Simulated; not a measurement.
DFT, PBE, plane waves, the program's default PAW files: diamond-structure Si, atoms displaced (Si216), 216 atoms. Basis and mesh were picked for this test and aren't claimed converged.

| Property | Value |
|---|---|
| cell | 16.29, 16.29, 16.29 Å; 90, 90, 90° |
| distance to the nearest atom | 2.23 to 2.36 Å |
| task | single point |
| k mesh | 1×1×1 |
| hamiltonian.xc | pbe |
| kind of files | paw |
| scf.occupations.method | fixed |
| output.forces | true |
| memory maximum (--max-ram) | 200GiB |
| accuracy | medium (default) |
| basis.precision | auto (default) |
| basis.xc_grid | 2 (default) |
| scf.eigensolver.kind | auto (default) |
| scf.mixing.algorithm | auto (default) |
| scf.mixing.preconditioner | auto (default) |
| scf.convergence.dr2_threshold | 1e-06 (default) |
| scf.lower_state_search | light (default) |
| k-points after symmetry | 1 |
| bands at the start | 648 |
| electrons | 864 |
| plane waves at Γ | 84727 |
| cutoff (eV) | 420 |
| FFT grid | 120×120×120 |
| symmetry operations | 1 |

Machine: one whole node, Arm Neoverse V2, 96 cores on 1 socket, no SMT, 1 L3 cache group.

Each time is the median wall time of two to five repeats, run one at a time on the otherwise empty machine; start-up is included. Processes are pinned to neighbouring cores unless said otherwise. The build: release build for Arm (Neoverse V2), one process with threads; another build can shift the numbers. Scratch files lie in a memory file system.

Started as
```bash
OMP_NUM_THREADS=64 DFT_TIMINGS=1 dft run --backend cpu --threads 64 --max-ram 200GiB --events-out run.ndjson --runs-dir run.runs --progress --plain run.yaml
```
(64 threads, scf.eigensolver.mixed_precision = false (default)) it takes 5.4 s and 7681 applications of H to a band.

What happens to the run time with scf.eigensolver.mixed_precision = true?

About 35 s (2 runs within 1 %): 6.5× as long. The largest move is in band solves (diag): 3.7 s to 33 s. The band solves carry the change: the iterations make 7561 against 15650 applications of H to a band, at 0.49 against 2.1 ms of diag time each. As resolved by the program: band solver band_cg against davidson. Applications of H to a band go from 7681 to 17333. Change in the result: energy under 0.001 meV/atom, forces (largest component) 0.020 meV/Å.

Keys are those of the program.
